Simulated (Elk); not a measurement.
## Optical conductivity and Kerr rotation of MgCr3N

Wanted: σ_xx, σ_xy and the Kerr angle of MgCr3N with spin–orbit coupling.

Method: PBE; all-electron APW+lo, Dirac cores, scalar-relativistic bands with second-variational spin-orbit coupling, in Elk 11.2.3 (patched build).

### 1. Set-up

Symmetry: Pm-3m, No. 221, cubic system. The conventional cell has a = 4.014 Å, b = 4.014 Å, c = 4.014 Å, α = 90.00°, β = 90.00°, γ = 90.00°. Nearest to Mg lie 12 Cr at 2.84 Å. Cr has 2 N at 2.01 Å nearest. Nearest to N lie 6 Cr at 2.01 Å. invented: MgNi3C (Pm-3m) with N for C, Cr for Ni. Farther neighbours and most contacts between anions are not listed.

The cell is a made-up one and need not be a known phase.

### 2. Ground state with spin–orbit coupling

In a ferromagnet the Kerr effect comes from exchange splitting and spin–orbit coupling together. The parallel order is imposed here; no other order was tried.

In this input [111] lies along z, the axis of the moments and of the light.

The last three numbers of an atom's line are a seed field in its sphere. It points against the wanted moment and shrinks by the factor reducebf each loop.

elk.in reads:

```
tasks
  0
  15
  33
  73

xctype
  20

rgkmax
  7.0

nempty
  14

swidth
  0.002

reducebf
  0.5

epsengy
  1e-05

maxscl
  100

lmaxi
  3

spinpol
  .true.

spinorb
  .true.

cmagz
  .true.

sppath
  './'

avec
  5.98202467086 -1.60287867966 4.37914599120
  -1.60287867966 5.98202467086 4.37914599120
  -4.37914599120 -4.37914599120 4.37914599120

atoms
  3
  'Mg.in'
  1
  0.0000000000 0.0000000000 0.0000000000   0.000000 0.000000 0.000000
  'Cr.in'
  3
  0.0000000000 0.5000000000 0.5000000000   0.000000 0.000000 -0.187500
  0.5000000000 0.0000000000 0.5000000000   0.000000 0.000000 -0.187500
  0.5000000000 0.5000000000 0.0000000000   0.000000 0.000000 -0.187500
  'N.in'
  1
  0.5000000000 0.5000000000 0.5000000000   0.000000 0.000000 0.000000

ngridk
  6 6 6

plot3d
  0 0 0
  1 0 0
  0 1 0
  0 0 1
  21 21 21
```

On the command line:

```console
> OMP_NUM_THREADS=4 elk
```

Numbers of over 12 decimals in the logs are rounded to 6 here.

The log of the run:

```text
Warning(chksvso): spin-orbit splittings by the second variation are low [figures from our tests cut]: local-orbitals by j (lorbdm 7 and 8, zora) mend levels alone

--- INFO.OUT ---
┌─────────────────────────┐
│ Elk code version 11.2.3 │
└─────────────────────────┘

All units are atomic (Hartree, Bohr, etc.)

┌─────────────────────────────────────────────────┐
│ Ground-state run starting from atomic densities │
└─────────────────────────────────────────────────┘

Lattice vectors :
   5.982024671      -1.602878680       4.379145991
  -1.602878680       5.982024671       4.379145991
  -4.379145991      -4.379145991       4.379145991

Species : 1 (Mg)
 parameters loaded from : Mg.in
 name : magnesium
 nuclear charge    :   -12.00000000
 electronic charge :    12.00000000
 atomic mass :    44305.30466
 muffin-tin radius :    2.200000000
 number of radial points in muffin-tin :    793
 inner part over the whole radius :   0.9941530515E-02
 number on inner part of muffin-tin    :    552
 approximate nuclear radius :   0.5710277704E-04
 number of mesh points to nuclear radius :    241
 atomic positions (lattice), magnetic fields (Cartesian) :
  1 :   0.00000000  0.00000000  0.00000000    0.00000000  0.00000000  0.00000000

Species : 2 (Cr)
 parameters loaded from : Cr.in
 name : chromium
 nuclear charge    :   -24.00000000
 electronic charge :    24.00000000
 atomic mass :    94783.09202
 muffin-tin radius :    2.138543814
 number of radial points in muffin-tin :    993
 inner part over the whole radius :   0.9887333515E-02
 number on inner part of muffin-tin    :    697
 approximate nuclear radius :   0.6987106690E-04
 number of mesh points to nuclear radius :    331
 atomic positions (lattice), magnetic fields (Cartesian) :
  1 :   0.00000000  0.50000000  0.50000000    0.00000000  0.00000000 -0.18750000
  2 :   0.50000000  0.00000000  0.50000000    0.00000000  0.00000000 -0.18750000
  3 :   0.50000000  0.50000000  0.00000000    0.00000000  0.00000000 -0.18750000

Species : 3 (N)
 parameters loaded from : N.in
 name : nitrogen
 nuclear charge    :   -7.000000000
 electronic charge :    7.000000000
 atomic mass :    25532.65216
 muffin-tin radius :    1.603907861
 number of radial points in muffin-tin :    593
 inner part over the whole radius :   0.9791422154E-02
 number on inner part of muffin-tin    :    405
 approximate nuclear radius :   0.4939692610E-04
 number of mesh points to nuclear radius :    171
 atomic positions (lattice), magnetic fields (Cartesian) :
  1 :   0.50000000  0.50000000  0.50000000    0.00000000  0.00000000  0.00000000

Total number of atoms per unit cell :    5
Total muffin-tin volume :    184.7890656
 ratio of muffin-tin to unit cell volume :   0.4234733805

Spin treatment :
 spin-polarised
 spin-orbit coupling
 global magnetic field (Cartesian) :    0.000000000       0.000000000       0.000000000
 collinear magnetisation in z-direction

Number of Bravais lattice symmetries :   48
Number of crystal symmetries         :    6
Crystal has inversion symmetry
Real symmetric eigensolver will be used

k-point grid :      6     6     6
k-point offset :    0.000000000       0.000000000       0.000000000
k-point set is reduced with full crystal symmetry group
Total number of k-points :       40

Muffin-tin radius times maximum |G+k| :    7.000000000
 using average radius
Maximum |G+k| for APW functions       :    3.424811917
Maximum (1/2)|G+k|²                   :    5.864668335
Maximum |G| for potential and density :    12.00000000
Constant for pseudocharge density :    7
 order of it for each species :   14  14  14
 order of it for pair densities of each species (exact exchange by exxq0 0: 14) :   11  11   4
Radial integration step length :    1

G-vector grid sizes :     30    30    30
Number of G-vectors :    12797

Maximum angular momentum used for
 APW functions            :    8
 outer part of muffin-tin :    6
 inner part of muffin-tin :    3

Number of empty states         :     70
Total number of valence states :    198
Total number of core states    :     34

Third-order local-orbitals added for an l without core states : T
Total number of local-orbitals :     88

Exchange-correlation functional :     20     0     0
 Perdew-Burke-Ernzerhof, Phys. Rev. Lett. 77, 3865 (1996)
 gradient requirement :    1
 generalised gradient approximation (GGA)

Smearing type :    3
 Fermi-Dirac
Smearing width :   0.2000000000E-02
Effective electronic temperature (K) :    631.5500496

Mixing type :    3
 Broyden mixing, J. Phys. A: Math. Gen. 17, L317 (1984)

Kohn-Sham potential initialised from atomic data

┌──────────────────────────────┐
│ Self-consistent loop started │
└──────────────────────────────┘

┌─────────────────┐
│ Loop number : 1 │
└─────────────────┘

Energies :
 Fermi                       :     0.283878
 sum of occupied eigenvalues :     -1968.0139184281
 electron kinetic            :      3425.4142260439
 core electron kinetic       :      3068.2933429533
 Coulomb                     :     -6665.0806665132
 Coulomb potential           :     -5204.7024794910
 nuclear-nuclear             :     -573.61741598685
 electron-nuclear            :     -6995.8507086766
 Hartree                     :      904.38745815028
 Madelung                    :     -4062.7294267676
 xc potential                :     -188.56273894990
 xc effective B-field        :    -0.96874270524993E-01
 external B-field            :      0.000000
 exchange                    :     -164.11097028965
 correlation                 :     -3.947617
 electron entropic           :    -0.20860324050809E-02
 total energy                :     -3407.7271135765
 (external B-field energy excluded from total)

Density of states at Fermi energy :    158.1838296
 (states/Hartree/unit cell)

Estimated indirect band gap :   0.6791150733E-03
 from k-point 33 to k-point 19
Estimated direct band gap   :   0.2849051143E-02
 at k-point 20

Charges :
 core                        :    34.00000000
 valence                     :    57.00000000
 interstitial                :    9.216747008
 muffin-tins (core leakage)
  species : 1 (Mg)
   atom 1                    :    10.80135089     ( -0.9828258607E-07)
  species : 2 (Cr)
   atom 1                    :    21.32489661     ( -0.2163909993E-06)
   atom 2                    :    21.32489661     ( -0.2163909993E-06)
   atom 3                    :    21.32489661     ( -0.2163909993E-06)
  species : 3 (N)
   atom 1                    :    7.007212268     (  0.1207136787E-05)
 total in muffin-tins        :    81.78325299
 total calculated charge     :    90.99992233
 total charge                :    91.00000000
 error                       :   0.7766979306E-04

Moments :
 interstitial                :   0.3424747862
 muffin-tins
  species : 1 (Mg)
   atom 1                    :  -0.2890584177E-01
  species : 2 (Cr)
   atom 1                    :    1.238607573
   atom 2                    :    1.238607573
   atom 3                    :    1.238607573
  species : 3 (N)
   atom 1                    :  -0.3660940053E-01
 total in muffin-tins        :    3.650307477
 total moment                :    3.992782263

[... earlier loops left out ...]

┌──────────────────┐
│ Loop number : 25 │
└──────────────────┘

Energies :
 Fermi                       :     0.296562
 sum of occupied eigenvalues :     -1967.0446531906
 electron kinetic            :      3443.6903627358
 core electron kinetic       :      3067.5202606795
 Coulomb                     :     -6681.6792353674
 Coulomb potential           :     -5190.7441565859
 nuclear-nuclear             :     -573.61741598685
 electron-nuclear            :     -7043.4497575143
 Hartree                     :      935.38793813378
 Madelung                    :     -4086.3071570744
 xc potential                :     -219.79182670434
 xc effective B-field        :    -0.199033
 external B-field            :      0.000000
 exchange                    :     -165.80298558081
 correlation                 :     -3.950224
 electron entropic           :    -0.17326824713052E-02
 total energy                :     -3407.7438152321
 (external B-field energy excluded from total)

Density of states at Fermi energy :    125.9190097
 (states/Hartree/unit cell)

Estimated indirect band gap :   0.1263072937E-02
 from k-point 38 to k-point 34
Estimated direct band gap   :   0.3925276363E-02
 at k-point 38

Charges :
 core                        :    34.00000000
 valence                     :    57.00000000
 interstitial                :    7.948636088
 muffin-tins (core leakage)
  species : 1 (Mg)
   atom 1                    :    10.61901245     ( -0.9828258563E-07)
  species : 2 (Cr)
   atom 1                    :    22.14363765     ( -0.2164195330E-06)
   atom 2                    :    22.14363765     ( -0.2164195330E-06)
   atom 3                    :    22.14363765     ( -0.2164195330E-06)
  species : 3 (N)
   atom 1                    :    6.001438504     (  0.1242215460E-05)
 total in muffin-tins        :    83.05136391
 total calculated charge     :    90.99991037
 total charge                :    91.00000000
 error                       :   0.8963119392E-04

Moments :
 interstitial                :   0.5082584472
 muffin-tins
  species : 1 (Mg)
   atom 1                    :  -0.4030096918E-01
  species : 2 (Cr)
   atom 1                    :    1.767481874
   atom 2                    :    1.767481874
   atom 3                    :    1.767481874
  species : 3 (N)
   atom 1                    :  -0.1137040514
 total in muffin-tins        :    5.148440602
 total moment                :    5.656699049

┌──────────────────────────────┐
│ Self-consistent loop stopped │
└──────────────────────────────┘

Wrote STATE.OUT
```

Run time: 7.8 min. Hardware: 4 threads of Arm Neoverse V2, shared host; peak memory 0.44 GiB.

Spin moment in the muffin-tin sphere by atom:

| atom | spin moment in the muffin-tin sphere (μB) |
| --- | --- |
| Mg1 | -0.04 |
| Cr2 | 1.77 |
| Cr3 | 1.77 |
| Cr4 | 1.77 |
| N5 | -0.11 |

This step gave:

- density of states at the Fermi level: 4.627 states/eV/cell
- moment between the spheres: 0.5083 μB
- magnetization: 5.657 μB
- final state: ferromagnetic

After 25 cycles the largest moment stands at 1.77 μB.

Orbital moment <L> in the sphere by atom:

| atom | x (μB) | y (μB) | z (μB) | size |
| --- | --- | --- | --- | --- |
| Mg1 | 0.0000 | 0.0000 | -0.0005 | 0.0005 |
| Cr2 | -0.0114 | 0.0030 | -0.0022 | 0.0120 |
| Cr3 | 0.0031 | -0.0114 | -0.0022 | 0.0120 |
| Cr4 | 0.0083 | 0.0084 | -0.0022 | 0.0120 |
| N5 | 0.0000 | 0.0000 | 0.0003 | 0.0003 |

### 3. States and momentum matrix elements on a finer mesh

Optical spectra need more k points than the density, so the states are solved once on a finer mesh in the saved potential.

elk.in reads:

```
tasks
  1
  120

xctype
  20

rgkmax
  7.0

nempty
  14

swidth
  0.002

reducebf
  0.5

epsengy
  1e-05

maxscl
  1

lmaxi
  3

spinpol
  .true.

spinorb
  .true.

cmagz
  .true.

sppath
  './'

avec
  5.98202467086 -1.60287867966 4.37914599120
  -1.60287867966 5.98202467086 4.37914599120
  -4.37914599120 -4.37914599120 4.37914599120

atoms
  3
  'Mg.in'
  1
  0.0000000000 0.0000000000 0.0000000000   0.000000 0.000000 0.000000
  'Cr.in'
  3
  0.0000000000 0.5000000000 0.5000000000   0.000000 0.000000 -0.000187
  0.5000000000 0.0000000000 0.5000000000   0.000000 0.000000 -0.000187
  0.5000000000 0.5000000000 0.0000000000   0.000000 0.000000 -0.000187
  'N.in'
  1
  0.5000000000 0.5000000000 0.5000000000   0.000000 0.000000 0.000000

ngridk
  10 10 10
```

On the command line:

```console
> OMP_NUM_THREADS=4 elk
```

The log of the run:

```text
Warning(chksvso): spin-orbit splittings by the second variation are low [figures from our tests cut]: local-orbitals by j (lorbdm 7 and 8, zora) mend levels alone

--- INFO.OUT ---
┌─────────────────────────┐
│ Elk code version 11.2.3 │
└─────────────────────────┘

All units are atomic (Hartree, Bohr, etc.)

┌──────────────────────────────────────────┐
│ Ground-state run resuming from STATE.OUT │
└──────────────────────────────────────────┘

Lattice vectors :
   5.982024671      -1.602878680       4.379145991
  -1.602878680       5.982024671       4.379145991
  -4.379145991      -4.379145991       4.379145991

Species : 1 (Mg)
 muffin-tin radius :    2.200000000
 atomic positions (lattice), magnetic fields (Cartesian) :
  1 :   0.00000000  0.00000000  0.00000000    0.00000000  0.00000000  0.00000000

Species : 2 (Cr)
 muffin-tin radius :    2.138543814
 atomic positions (lattice), magnetic fields (Cartesian) :
  1 :   0.00000000  0.50000000  0.50000000    0.00000000  0.00000000  0.00000000
  2 :   0.50000000  0.00000000  0.50000000    0.00000000  0.00000000  0.00000000
  3 :   0.50000000  0.50000000  0.00000000    0.00000000  0.00000000  0.00000000

Species : 3 (N)
 muffin-tin radius :    1.603907861
 atomic positions (lattice), magnetic fields (Cartesian) :
  1 :   0.50000000  0.50000000  0.50000000    0.00000000  0.00000000  0.00000000

Total number of atoms per unit cell :    5
Total muffin-tin volume :    184.7890656
 ratio of muffin-tin to unit cell volume :   0.4234733805

Spin treatment :
 spin-polarised
 spin-orbit coupling
 global magnetic field (Cartesian) :    0.000000000       0.000000000       0.000000000
 collinear magnetisation in z-direction

Number of Bravais lattice symmetries :   48
[...]
electron-nuclear            :     -7043.4433499923
 Hartree                     :      935.38573799805
 Madelung                    :     -4086.3066385829
 xc potential                :     -219.79402866539
 xc effective B-field        :    -0.197645
 external B-field            :      0.000000
 exchange                    :     -165.80190417034
 correlation                 :     -3.950320
 electron entropic           :    -0.17911961778548E-02
 total energy                :     -3407.7445996943
 (external B-field energy excluded from total)

Density of states at Fermi energy :    131.4118178
 (states/Hartree/unit cell)

Estimated indirect band gap :   0.7083344016E-05
 from k-point 87 to k-point 108
Estimated direct band gap   :   0.2627050604E-02
 at k-point 155

Charges :
 core                        :    34.00000000
 valence                     :    57.00000000
 interstitial                :    7.948470412
 muffin-tins (core leakage)
  species : 1 (Mg)
   atom 1                    :    10.61875510     ( -0.9828258873E-07)
  species : 2 (Cr)
   atom 1                    :    22.14379181     ( -0.2164183339E-06)
   atom 2                    :    22.14379181     ( -0.2164183339E-06)
   atom 3                    :    22.14379181     ( -0.2164183339E-06)
  species : 3 (N)
   atom 1                    :    6.001399068     (  0.1242215535E-05)
 total in muffin-tins        :    83.05152959
 total calculated charge     :    90.99990925
 total charge                :    91.00000000
 error                       :   0.9074576911E-04

Moments :
 interstitial                :   0.5063691306
 muffin-tins
  species : 1 (Mg)
   atom 1                    :  -0.4012225879E-01
  species : 2 (Cr)
   atom 1                    :    1.760991799
   atom 2                    :    1.760991799
   atom 3                    :    1.760991799
  species : 3 (N)
   atom 1                    :  -0.1132203713
 total in muffin-tins        :    5.129632766
 total moment                :    5.636001896

┌──────────────────────────────┐
│ Self-consistent loop stopped │
└──────────────────────────────┘
```

Elapsed: 3 min, on 4 threads; peak memory 0.95 GiB.

Read from the output:

* magnetization: 5.636 μB
* largest moment: 1.761 μB

### 4. Optics with a broadening of 0.11 eV

The broadening stands for the lifetime of the excited states; it lowers and widens the peaks.

elk.in: that of step 3 with these lines changed.

```diff
@@ -1,4 +1,4 @@
 tasks
-  1
-  120
+  121
+  122
 
@@ -14,3 +14,3 @@
 swidth
-  0.002
+  0.004
 
@@ -23,3 +23,3 @@
 maxscl
-  1
+  100
 
@@ -36,2 +36,5 @@
   .true.
+
+intraband
+  .false.
 
@@ -61 +64,10 @@
   10 10 10
+
+wplot
+  240 100 0
+  0.00000 0.30000
+
+optcomp
+  1 1
+  1 2
+  3 3
```

On the command line:

```console
> OMP_NUM_THREADS=4 elk
```

The log of the run:

```text
┌─────────────────────────────────┐
│ Elk code version 11.2.3 started │
└─────────────────────────────────┘

Info(readinput): the functional depends on the density's gradient
 muffin-tin radial points multiplied by    2.00000
 (not where nrmtscf is given)

┌────────────────────┐
│ Current task : 121 │
└────────────────────┘

Info(checkmt): changed muffin-tin radius of species 2 (Cr) from   2.4000 to   2.1385
Info(checkmt): changed muffin-tin radius of species 3 (N) from   1.8000 to   1.6039

Info(dielectric):
 dielectric tensor written to EPSILON_ij.OUT
 optical conductivity written to SIGMA_ij.OUT
 for components
  i = 1, j = 1
  i = 1, j = 2
  i = 3, j = 3

┌────────────────────┐
│ Current task : 122 │
└────────────────────┘

Warning(chksvso): spin-orbit splittings by the second variation are low [figures from our tests cut]: local-orbitals by j (lorbdm 7 and 8, zora) mend levels alone

Info(dielectric):
 dielectric tensor written to EPSILON_ij.OUT
 optical conductivity written to SIGMA_ij.OUT
 for components
  i = 1, j = 1
  i = 1, j = 2

Info(moke):
 complex Kerr angle in degrees written to KERR.OUT

┌──────────────────┐
│ Elk code stopped │
└──────────────────┘
```

The job ended after 82 s (4 threads; peak memory 0.06 GiB; 5.5 min of CPU time).

Intraband term left out, so in a metal the low energies lack the Drude part. Table of polar Kerr angle by photon energy; values in degrees:

| photon energy (eV) | rotation | ellipticity |
| --- | --- | --- |
| 0.0 | 0 | 0 |
| 0.5 | 0.243 | 0.137 |
| 1.0 | 0.0529 | 0.164 |
| 1.5 | -0.0291 | 0.0429 |
| 2.0 | 0.122 | 0.0409 |
| 2.5 | 0.117 | -0.00600 |
| 3.0 | 0.117 | 0.0373 |
| 3.5 | 0.0804 | -0.0383 |
| 4.0 | 0.217 | 0.110 |
| 4.5 | 0.0844 | 0.286 |
| 5.0 | -0.117 | 0.00592 |
| 5.5 | -0.0258 | 0.0523 |
| 6.0 | 0.0427 | -0.00957 |
| 6.5 | -0.0101 | 0.0110 |
| 7.0 | 0.0946 | -0.0756 |
| 7.5 | 0.280 | 0.0486 |
| 8.0 | 0.139 | 0.148 |

(Part 1 of 2 ends here.)

[Logs and program files are shortened in this print: banners, set-up blocks, solver, clock and traceback lines can be left out without a mark of their own.]

[Logs are printed without paths, hosts, clocks, repeated set-up lines and the standing remarks that a program may print on its own settings, such as how far it seeks lower states.]

[Hosts, paths, dates, database ids (printed as entryN), source tags and the programs' standing remarks are cut or masked in the printed files.]

[Where a cell is said to come from a database of computed structures, the database is the Materials Project.]
